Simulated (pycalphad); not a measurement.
Computed with pycalphad from the COST 507 light-alloy database (1999), at 1 atm. The data set is of 1999 and partly superseded. Diffusion is slow at the low end, where real alloys seldom reach equilibrium.

Molar enthalpy of Mn-2.6Al (at.%) in equilibrium (SER reference):

| T (K) | H (kJ/mol) | phases |
|---|---|---|
| 1650 | 67.19 | liquid |
| 1590 | 64.34 | liquid |
| 1570 | 63.39 | liquid |
| 1550 | 62.43 | liquid |
| 1530 | 48.37 | bcc |
| 1510 | 47.46 | bcc |
| 1470 | 45.64 | bcc |
| 1410 | 42.95 | bcc |
| 1350 | 38.48 | fcc |
| 1290 | 33.25 | β-Mn |
| 1230 | 30.90 | β-Mn |
| 1170 | 28.58 | β-Mn |
| 1110 | 26.31 | β-Mn |
| 1050 | 24.07 | β-Mn |
| 990 | 21.88 | β-Mn |
| 930 | 19.73 | β-Mn |
| 870 | 15.66 | α-Mn |
| 810 | 13.53 | α-Mn |
| 750 | 11.45 | α-Mn |
| 690 | 9.43 | α-Mn |
| 630 | 7.47 | α-Mn |
| 570 | 5.56 | α-Mn |
| 510 | 3.71 | α-Mn |

Cooling from 1550 K to 1530 K, across the freezing range, releases 14.1 kJ/mol, or 259 J/g. The slope is 48 J/(mol K) in the liquid and 46 J/(mol K) just below the solidus, where it includes any heat of precipitation. Liquidus 1538 K, solidus 1533 K. Changes were sought between steps of 20 K, so a narrower field can be missed.
